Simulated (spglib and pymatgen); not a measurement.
**SrHfN$_{2}$: a form to analyse**

A powder of SrHfN2 is tetragonal.

Simulated powder pattern, Co Kα, λ = 1.79026 Å (kinematic, ideal powder, no thermal factors, no anomalous dispersion; the 18 strongest lines at most, above 1 %, up to 2θ = 90°):

```
2θ (°)  I/Imax (%)
------  ----------
12.50           52
28.70          5.3
36.29          100
36.70           61
38.91          8.0
46.57           17
51.64          6.5
52.87           27
54.56          6.0
58.56          5.0
65.01           16
65.82           39
73.08           10
77.04          8.5
77.93          6.3
78.04          8.7
89.24          9.4
89.49           11
```

Problem. What lattice and cell parameters give these lines?

Solution. Centring P, a = 4.021 Å, b = 4.021 Å, c = 8.221 Å, α = 90.00°, β = 90.00°, γ = 90.00°. Lines: 12.50° (001), 28.70° (101), 36.29° (102), 36.70° (110), 38.91° (111), 46.57° (103), 51.64° (004), 52.87° (200), 54.56° (201), 58.56° (104), 65.01° (114), 65.82° (212), 73.08° (213), 77.04° (204), 77.93° (115), 78.04° (220), 89.24° (302), 89.49° (310). The structure behind the pattern has space group P4/nmm, origin choice 1 (No. 129); the lines alone need not fix it.

The structure is the DFT-relaxed one (GGA, GGA+U or r2SCAN) of Materials Project entry mp-1029396. (spglib and pymatgen; tolerance 0.01 Å.)
